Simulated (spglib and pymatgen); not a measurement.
A powder of TaReSi is hexagonal.

Simulated powder pattern, Fe Kα, λ = 1.93735 Å (kinematic, ideal powder, no thermal factors, no anomalous dispersion; the 18 strongest lines at most, above 1 %, up to 2θ = 90°):

| 2θ (°) | I/Imax (%) |
|---|---|
| 18.90 | 1.9 |
| 33.05 | 29 |
| 38.35 | 1.9 |
| 39.74 | 13 |
| 48.61 | 100 |
| 51.50 | 52 |
| 52.61 | 37 |
| 59.03 | 19 |
| 63.55 | 6.5 |
| 69.34 | 1.1 |
| 72.61 | 10 |
| 73.04 | 12 |
| 79.88 | 5.7 |
| 82.12 | 3.8 |
| 82.54 | 5.4 |
| 83.00 | 21 |

Assign Miller indices and find the cell.

Centring P, a = b = 6.812 Å, c = 3.255 Å, α = β = 90.00°, γ = 120.00°. Lines: 18.90° (1 0 -1 0), 33.05° (1 1 -2 0), 38.35° (2 0 -2 0), 39.74° (1 0 -1 1), 48.61° (1 1 -2 1), 51.50° (2 1 -3 0), 52.61° (2 0 -2 1), 59.03° (3 0 -3 0), 63.55° (2 1 -3 1), 69.34° (2 2 -4 0), 72.61° (3 1 -4 0), 73.04° (0002), 79.88° (2 2 -4 1), 82.12° (4 0 -4 0), 82.54° (1 1 -2 2), 83.00° (3 1 -4 1). The structure behind the pattern has space group P-62m (No. 189); the lines alone need not fix it.

Structure: Materials Project mp-1079158, relaxed with DFT. By spglib and pymatgen, symprec 0.01 Å.
